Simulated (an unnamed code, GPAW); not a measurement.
# Screening of a field by 2H-VOSe under W2COS MXene, AA', part 2 of 4

Wanted: the out-of-plane polarisability of 2H-VOSe under W2COS MXene, AA'.

GPAW 26.7.0 and the unnamed code; unnamed-code plane waves; layer without images along its normal, relaxation of atoms and in-plane cell, with D3(BJ) dispersion (the session's first sound run).

So far. Step 2 (Relaxation): The relaxation lowered the energy of the cell by 0.632 eV.

## Step 3: Plane waves, PBE

The work function is the vacuum plateau of the electrostatic potential less the Fermi level; a dipole layer lets the two faces have plateaus of their own.

This step: GPAW, PAW setups; slab in vacuum (GPAW 26.7.0).

The cell differs from the one that the last finished run ended in (c 46.210 → 26.358 Å).

run.py

```python
import json
import numpy as np
from ase import Atoms
from gpaw import GPAW, PW

slab = Atoms(
    ['Se', 'V', 'O', 'S', 'W', 'C', 'W', 'O'],
    positions=[
        [0.00000, 1.79319, 8.00000],
        [0.00000, -0.00000, 9.75733],
        [0.00000, 1.79319, 10.64849],
        [0.00000, -0.00000, 13.32062],
        [1.55295, 0.89660, 14.98999],
        [0.00000, 1.79319, 16.12883],
        [0.00000, -0.00000, 17.21885],
        [1.55295, 0.89660, 18.35811]],
    cell=[[3.1059, 0.0, 0.0], [-1.55295, 2.68979, -0.0], [0.0, 0.0, 26.3581]],
    pbc=[True, True, False],
    magmoms=[0.0, 1.0, 0.0, 0.0, 0.0, 0.0, 0.0, 0.0])

slab.calc = GPAW(mode=PW(500), xc='PBE', kpts={'size': (12, 12, 1), 'gamma': True},
                 occupations={'name': 'fermi-dirac', 'width': 0.05}, nbands='160%',
                 convergence={'density': 1e-05}, maxiter=200,
                 poissonsolver={'dipolelayer': 'xy'},
                 symmetry={'tolerance': 1e-3}, txt='slab.txt')
result = {}
energy = slab.get_potential_energy()
fermi = slab.calc.get_fermi_level()
v = slab.calc.get_electrostatic_potential().mean((0, 1)) - fermi
n = slab.calc.get_pseudo_density().mean((0, 1))
L = slab.cell[2, 2]
z = np.arange(len(v)) * L / len(v)
low, high = slab.positions[:, 2].min(), slab.positions[:, 2].max()
below, above = np.interp([low - 5.8, high + 5.8], z, v)
slopes = [np.interp(x, z, np.gradient(v, z)) for x in (low - 5.8, high + 5.8)]
eps = np.array([[slab.calc.get_eigenvalues(k, s) for k in range(len(slab.calc.get_ibz_k_points()))]
                for s in range(slab.calc.get_number_of_spins())]) - fermi
top, bottom = eps[eps < 0].max(), eps[eps > 0].min()
dipole = slab.get_dipole_moment()[2]
print(f'energy {energy:.4f} eV, Fermi level {fermi:.4f} eV, dipole {dipole:.5f} e A')
print(f'potential 5.8 A off the faces, from the Fermi level: lower {below:.4f} eV, upper {above:.4f} eV')
print(f'slope of the potential there: lower {slopes[0]:.5f}, upper {slopes[1]:.5f} eV/A')
print(f'nearest levels on the mesh: {top:.4f} and {bottom:.4f} eV')
print('magnetic moment', round(slab.get_magnetic_moment(), 3))
result.update(energy=energy, fermi=fermi, dipole=dipole, below=below, above=above, slopes=slopes, edges=[top, bottom],
              z=z.tolist(), v=v.tolist(), n=n.tolist(), positions=slab.positions.tolist(),
              forces=slab.get_forces(apply_constraint=False).tolist(), moments=slab.get_magnetic_moments().tolist())
json.dump(result, open('result.json', 'w'))
```

The run is started by

```
OMP_NUM_THREADS=1 OPENBLAS_NUM_THREADS=1 python run.py
```

The program printed:

```text
energy -64.5834 eV, Fermi level 2.1028 eV, dipole -0.03970 e A
potential 5.8 A off the faces, from the Fermi level: lower 4.8878 eV, upper 5.7440 eV
slope of the potential there: lower -0.00066, upper 0.00022 eV/A
nearest levels on the mesh: -0.0107 and 0.0118 eV
magnetic moment 0.62
```

Numbers from this step:

```yaml
dipole_along_the_normal: -0.03970 e·Å
levels_nearest_the_fermi_level_on_the_mesh: -0.01065, 0.01179 eV from the Fermi level
upper_work_function: 5.744 eV
lower_work_function: 4.888 eV
site_moments: -0.03906, 0.5418, 0.02664, -1.79e-4, 0.001063, -2.55e-4, 6.47e-4, -3.13e-4 μB
sum_of_the_site_moments: 0.5304 μB
```

The electrostatic potential energy of an electron (without an applied field's), less the Fermi level, planar mean oscillates, so the rows of the table below give means over windows of 1 Å about each position, cut where the curve ends. Its maxima inside the range that stand out by 2 % of the span (Å: eV): 8.8: -3.94, 10.3: -10.9, 11.8: 4.51, 14.0: -6.30, 15.7: -12.3, 16.5: -13.2, 18.0: -10.4. Its minima: 8.0: -24.1, 9.8: -16.1, 10.5: -12.3, 13.4: -20.4, 15.0: -26.3, 16.1: -15.4, 17.2: -26.7, 18.3: -11.9.

Table of electrostatic potential energy of an electron (without an applied field's), less the Fermi level, planar mean by z; means over each step:

```
z (Å)  electrostatic potential energy of an electron (without an applied field's), less the Fermi level, planar mean (eV)
    0                                                                                                                5.05
    1                                                                                                                4.89
    2                                                                                                                4.89
    3                                                                                                                4.89
    4                                                                                                                4.89
    5                                                                                                                4.87
    6                                                                                                                4.66
    7                                                                                                               0.511
    8                                                                                                               -17.4
    9                                                                                                               -6.78
   10                                                                                                               -13.5
   11                                                                                                               -3.39
   12                                                                                                                3.69
   13                                                                                                               -11.0
   14                                                                                                               -9.87
   15                                                                                                               -21.9
   16                                                                                                               -13.9
   17                                                                                                               -21.5
   18                                                                                                               -12.8
   19                                                                                                                1.59
   20                                                                                                                5.63
   21                                                                                                                5.74
   22                                                                                                                5.74
   23                                                                                                                5.74
   24                                                                                                                5.74
   25                                                                                                                5.74
   26                                                                                                                5.68
```

The pseudo valence density, planar mean oscillates, so the rows of the table below give means over windows of 1 Å about each position, cut where the curve ends. Its maxima inside the range that stand out by 2 % of the span (Å: e/Å³): 7.5: 0.416, 8.5: 0.490, 9.8: 1.83, 13.7: 0.522, 15.1: 1.57, 17.1: 1.56, 18.3: 0.911. Its minima: 7.9: 0.249, 9.0: 0.376, 11.9: 0.0527, 14.1: 0.475, 16.0: 0.679, 17.9: 0.726.

The pseudo valence density, planar mean by z; means over each step:

```
z (Å)  pseudo valence density, planar mean (e/Å³)
    4                                      2.9e-5
    5                                      5.8e-4
    6                                      0.0118
    7                                       0.178
    8                                       0.365
    9                                       0.555
   10                                        1.32
   11                                       0.543
   12                                      0.0929
   13                                       0.378
   14                                       0.522
   15                                        1.22
   16                                       0.710
   17                                        1.20
   18                                       0.858
   19                                       0.296
   20                                     0.00836
   21                                      2.2e-4
   22                                      8.9e-6
```

Site moment by atom:

```
atom  site moment (μB)
 Se1            -0.039
  V2             0.542
  O3             0.027
  S4             0.000
  W5             0.001
  C6             0.000
  W7             0.001
  O8             0.000
```

Force by atom:

```
atom  x (eV/Å)  y (eV/Å)  z (eV/Å)   size
 Se1     0.000     0.000    -0.191  0.191
  V2     0.000     0.000    -0.183  0.183
  O3     0.000     0.000     0.192  0.192
  S4     0.000     0.000    -0.042  0.042
  W5     0.000     0.000     0.007  0.007
  C6     0.000     0.000     0.031  0.031
  W7     0.000     0.000     0.143  0.143
  O8     0.000     0.000     0.087  0.087
```

The potential is flat to 6.6e-4 eV/Å where it is read, so the vacuum is wide enough. The geometry is the other program's minimum (found with a dispersion term); here the largest force on a free atom is 0.19 eV/Å.

## Step 4: Field on

A uniform field along the normal polarises the slab; the atoms stay fixed, so this is the electronic response alone.

run.py, as its differences from that of step 3:

```diff
@@ -4,2 +4,3 @@
 from gpaw import GPAW, PW
+from gpaw.external import ConstantElectricField
 
@@ -24,2 +25,3 @@
                  poissonsolver={'dipolelayer': 'xy'},
+                 external=ConstantElectricField(-0.2, [0, 0, 1]),
                  symmetry={'tolerance': 1e-3}, txt='slab.txt')
```

The program printed:

```text
energy -64.6024 eV, Fermi level 2.1450 eV, dipole -0.15013 e A
potential 5.8 A off the faces, from the Fermi level: lower 3.6176 eV, upper 6.8700 eV
slope of the potential there: lower -0.00068, upper 0.00022 eV/A
nearest levels on the mesh: -0.0006 and 0.0214 eV
magnetic moment 0.631
```

This step gave:

- dipole along the normal: -0.1501 e·Å
- levels nearest the Fermi level on the mesh: -5.79e-4, 0.02143 eV from the Fermi level
- site moments: -0.04011, 0.5529, 0.02698, -2.75e-4, 7.09e-4, -2.87e-4, 1.78e-4, -3.78e-4 μB
- sum of the site moments: 0.5397 μB
- potential below the slab, the applied field's own ramp left out: 3.618 eV from the Fermi level
- potential above the slab, the applied field's own ramp left out: 6.870 eV from the Fermi level

Table of electrostatic potential energy of an electron (without an applied field's), less the Fermi level, planar mean by z:

```
z (Å)  electrostatic potential energy of an electron (without an applied field's), less the Fermi level, planar mean (eV)
  0.0                                                                                                                5.24
  0.5                                                                                                                3.62
  1.0                                                                                                                3.62
  1.5                                                                                                                3.62
  2.0                                                                                                                3.62
  2.5                                                                                                                3.62
  3.0                                                                                                                3.62
  3.5                                                                                                                3.62
  4.0                                                                                                                3.62
  4.5                                                                                                                3.61
  5.0                                                                                                                3.61
  5.5                                                                                                                3.58
  6.0                                                                                                                3.47
  6.5                                                                                                                2.95
  7.0                                                                                                               0.526
  7.5                                                                                                               -9.21
  8.0                                                                                                               -25.1
  8.5                                                                                                               -10.2
  9.0                                                                                                               -5.24
  9.5                                                                                                               -13.9
 10.0                                                                                                               -14.7
 10.5                                                                                                               -12.5
 11.0                                                                                                               -2.47
 11.5                                                                                                                3.77
 12.0                                                                                                                3.96
 12.5                                                                                                               0.829
 13.0                                                                                                               -11.6
 13.5                                                                                                               -17.5
 14.0                                                                                                               -6.27
 14.5                                                                                                               -14.3
 15.0                                                                                                               -25.9
 15.5                                                                                                               -15.2
 16.0                                                                                                               -13.9
 16.5                                                                                                               -12.7
 17.0                                                                                                               -23.1
 17.5                                                                                                               -20.9
 18.0                                                                                                               -9.47
 18.5                                                                                                               -7.21
 19.0                                                                                                                4.32
 19.5                                                                                                                6.46
 20.0                                                                                                                6.80
 20.5                                                                                                                6.85
 21.0                                                                                                                6.87
 21.5                                                                                                                6.87
 22.0                                                                                                                6.87
 22.5                                                                                                                6.87
 23.0                                                                                                                6.87
 23.5                                                                                                                6.87
 24.0                                                                                                                6.87
 24.5                                                                                                                6.87
 25.0                                                                                                                6.87
 25.5                                                                                                                6.87
 26.0                                                                                                                6.68
```

Site moment by atom:

```
atom  site moment (μB)
 Se1            -0.040
  V2             0.553
  O3             0.027
  S4             0.000
  W5             0.001
  C6             0.000
  W7             0.000
  O8             0.000
```

Force by atom:

```
atom  x (eV/Å)  y (eV/Å)  z (eV/Å)   size
 Se1     0.000     0.000    -0.203  0.203
  V2     0.000     0.000    -0.177  0.177
  O3     0.000     0.000     0.200  0.200
  S4     0.000     0.000    -0.044  0.044
  W5     0.000     0.000     0.021  0.021
  C6     0.000     0.000     0.039  0.039
  W7     0.000     0.000     0.066  0.066
  O8     0.000     0.000     0.146  0.146
```

The dipole is now -0.150 e Å, against -0.040 in the run without a field.

(Continued in part 3 of 4.)

[Logs are printed without paths, hosts, clocks, repeated set-up lines and the standing remarks that a program may print on its own settings, such as how far it seeks lower states.]

[Hosts, paths, dates, database ids (printed as entryN), source tags and the programs' standing remarks are cut or masked in the printed files.]
